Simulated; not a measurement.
## Worked example: self-consistent single point of PbF₂ (I4mm, 3 atoms in the cell) in the unnamed code

Level of theory: PBEsol, PAW files made with PBE (plane waves; the unnamed code).

The input file:

Input for the unnamed code:
```yaml
crystal:
  lattice:
    - [0.000000, 2.955150, 2.955150]
    - [2.955150, 0.000000, 2.955150]
    - [2.955150, 2.955150, 0.000000]
  atoms:
    - { symbol: Pb, position_ang: [0.000000, 0.000000, 0.050001] }
    - { symbol: F, position_ang: [1.477575, 1.477575, 1.477575] }
    - { symbol: F, position_ang: [4.432725, 4.432725, 4.432725] }
basis:
  ecutwfc: 30.9 Ry
kpoints:
  mp_grid: { grid: [7, 7, 7] }
hamiltonian:
  xc: pbesol
  pseudopotentials: { paw: { folder: ./paw }, kind: paw }
scf:
  occupations: { method: fermi_dirac, width: 0.0015 Ry }
output:
  forces: true
  eigenvalues: true
  stress: true
```

Output, abridged:

```
WARN dft: RAYON_NUM_THREADS=1 ignored (pool sized by the plan → 1); use --threads N
Pseudopotentials: kind: paw
Pseudopotential: Pb, paw, valence charge 14
Pseudopotential: F, paw, valence charge 7
Crystal: 3 atoms, lattice volume = 51.614 Å³
Basis set: ecut = 420.4159175005146 eV, 965 PW (Γ), exchange–correlation on 60×60×60 points (8 copies of the dense FFT grid, shifted against one another)
Bands: 18, of which v1, the nominal top of the filled ones, is band 14 counted from 1 (13 counted from 0)
Symmetry: 8 space group operations
Space group: I4mm (ITA 107), of the structure as read, at distance tolerance 3.7e-5 Å
k-points: 40 of 343 (time reversal used)
PAW frozen core: Pb, regenerated for the run's functional, and the local potential with it
PAW frozen core: F, regenerated for the run's functional, and the local potential with it
Initial density: superposition of atomic densities (chi_scale 0.1, normalization cell, long waves kept (reshape's long-wave potential 0.01 eV rms))
Initial wavefunctions: pseudopotential atomic-orbital guess
Eigensolver: davidson
Functional: x = pbesol(κ = 0.804, μ = 0.12345679012345678), c = pbesol(β = 0.046)
SCF iter   1: F=—  HF=-13360.327010 eV  |F-HF|=—  |Δ(HF+E_count)|=         —  Δρ=8.60e-2  dr2=3.01e0  ethr=3.10e-3  ⟨swp⟩=6.5  Hψ=3901  notcnv=0
all-band conjugate gradients solve this SCF's bands
preconditioner: auto → none
SCF iter   2: F=—  HF=-13359.743612 eV  |F-HF|=—  |Δ(HF+E_count)|=   5.83e-1  Δρ=5.70e-2  dr2=1.23e0  ethr=3.10e-3  ⟨swp⟩=3.0  Hψ=1919  notcnv=0
SCF iter   3: F=—  HF=-13359.439125 eV  |F-HF|=—  |Δ(HF+E_count)|=   3.04e-1  Δρ=1.17e-2  dr2=4.56e-2  ethr=3.10e-3  ⟨swp⟩=2.3  Hψ=1512  notcnv=0
SCF iter   4: F=—  HF=-13359.463240 eV  |F-HF|=—  |Δ(HF+E_count)|=   2.41e-2  Δρ=3.63e-3  dr2=3.74e-3  ethr=1.63e-4  ⟨swp⟩=3.0  Hψ=1473  notcnv=0
SCF iter   5: F=—  HF=-13359.466995 eV  |F-HF|=—  |Δ(HF+E_count)|=   3.76e-3  Δρ=2.73e-4  dr2=2.68e-5  ethr=1.33e-5  ⟨swp⟩=3.0  Hψ=1200  notcnv=0
SCF iter   6: F=—  HF=-13359.467001 eV  |F-HF|=—  |Δ(HF+E_count)|=   5.86e-6  Δρ=7.26e-5  dr2=1.82e-6  ethr=9.59e-8  ⟨swp⟩=2.2  Hψ=1232  notcnv=0
SCF iter   7: F=—  HF=-13359.467001 eV  |F-HF|=—  |Δ(HF+E_count)|=   2.91e-7  Δρ=1.20e-5  dr2=1.14e-7  ethr=6.51e-9  ⟨swp⟩=2.0  Hψ=1210  notcnv=0
SCF iter   8: F=-13359.467001 eV  HF=-13359.467001 eV  |F-HF|=2.25e-9  |Δ(HF+E_count)|=   3.30e-8  Δρ=2.56e-6  dr2=2.91e-9  ethr=3.57e-10  ⟨swp⟩=5.6  Hψ=3391  notcnv=0
SCF 1 converged in 8 iterations: F = -13359.467001 eV  dr2 = 2.91e-9
SCF converged after 8 iterations
Free energy (F): -13359.467001 eV
Harris-Foulkes:  -13359.467001 eV  (|F-HF|=2.25e-9)
Internal energy: -13359.467001 eV  (E = F + TS)
E sigma→0 (E₀):  -13359.467001 eV
Fermi energy:    7.301932 eV
--- Per-component energies (eV) ---
  E_band       = -120.380347
  E_kinetic    = 684.485929
  E_local      = -2215.464397  (includes V_loc(G=0)·N_el)
  E_nonlocal   = 481.643093
  E_hartree    = 835.356445
  E_xc         = -357.554511
  E_vxc        = -335.543748  (∫ρ·V_xc dr)
  E_paw        = -10633.279152  (= ΣΔE_a)
  E_vpaw       = -406.212955  (= ΣTr[D̂ρ^β])
  E_aug_tail   = 0.001377  (compensation charges beyond the density's cutoff)
  E_ewald      = -2154.802842
  E_core_change = 0.147055  (= ΣΔE_core)
  E_smearing   = -0.000000  (= −TS)
  E_closure    = -0.000000  (closes the sum)
  Σ components = -13359.467001   (vs F -13359.467001, Δ=0.00e0)
--- Forces (eV/Å), atoms counted from 1 ---
  atom   1  Pb    -0.00000000     0.00000000    -0.06699078
  atom   2  F      0.00000000     0.00000000     0.03348352
  atom   3  F      0.00000000    -0.00000000     0.03348352
  max |Σ_I F_I| component: 2.37e-5 eV/Å
--- Stress (GPa, compression-positive) ---
       -0.399459       0.000000       0.000000
        0.000000      -0.399459       0.000000
        0.000000       0.000000      -0.375970
  P = ⅓ Tr σ = -0.3916 GPa (-3.916 kbar)
  The stress holds the Pulay correction. Without it, at fixed plane waves, as pw.x and ABINIT print it: P = -0.6846 GPa
--- Band table (eV; the first three rows and the last of 40) ---
  k-point 0: bands = ["-15.9376", "-15.2837", "-9.2619", "-9.2619", "-9.2589", "-9.1926", "-9.1914", "0.4142", "2.5679", "2.5679", "2.5775", "3.0820", "3.0820", "3.0834", "11.8031", "11.8172", "11.8172", "15.6433"]
  k-point 1: bands = ["-15.8966", "-15.3209", "-9.2534", "-9.2532", "-9.2151", "-9.1923", "-9.1913", "0.0689", "2.4121", "2.5251", "2.5349", "3.0490", "3.0500", "3.6056", "11.1523", "11.9790", "11.9866", "16.7784"]
  k-point 2: bands = ["-15.7928", "-15.4133", "-9.2418", "-9.2412", "-9.1839", "-9.1831", "-9.1200", "-0.5049", "2.1919", "2.4316", "2.4399", "2.9772", "2.9783", "4.4432", "10.3937", "12.3676", "12.3747", "18.0885"]
  k-point 39: bands = ["-15.6304", "-15.5415", "-9.2268", "-9.1717", "-9.1701", "-9.1504", "-9.0270", "-1.4077", "1.4665", "1.5319", "3.3051", "3.4611", "3.5176", "5.0131", "9.7659", "12.4188", "12.9839", "14.3089"]
```

The run converged in 8 iterations.

The starting cell has typed, rounded lattice constants, without a prior relaxation at this level. Its lattice was rescaled by up to half a per cent. One atom was moved a little off its site on purpose. Spin-orbit coupling is off. The unnamed code's pressure includes its estimate of the finite-basis (Pulay) stress.
